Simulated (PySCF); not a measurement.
Gas-phase reaction: AlH3.NH3 = Al + 6 H + N

Computed with PySCF and rigid-rotor harmonic-oscillator thermochemistry at 1 bar. † marks an energy on the PBE0/def2-TZVP geometry and frequencies; other levels use their own. 6-31G* has spherical d functions here. Open shells (unrestricted): Al (multiplicity 2), H (multiplicity 2), N (multiplicity 4); the rest are closed-shell singlets. Spin-orbit splitting is ignored; it lowers the true energy and changes the entropy of Al. B3LYP is the form with VWN-RPA correlation. Adducts (AlH3.NH3) have no counterpoise correction, and HF, PBE, BLYP, B3LYP and PBE0 lack dispersion. AlH3.NH3: computed as isolated molecules; such fragments, hydroxides, amides, oligomers or adducts are transient or little studied in the gas.

r2SCAN/def2-TZVP† gives ΔH°(298 K) = 2118 kJ.

Task: What do PBE0/def2-SVP†, B3LYP/6-31G*, M06-2X/def2-TZVP† give?

Result: PBE0/def2-SVP†: 2095 kJ; B3LYP/6-31G*: 2111 kJ; M06-2X/def2-TZVP†: 2114 kJ. For scale, ΔH°(298 K) is 2118 kJ at this level, 2143 kJ at ωB97M-V/def2-TZVP†, and runs from 1486 to 3009 kJ over the 20 levels computed.
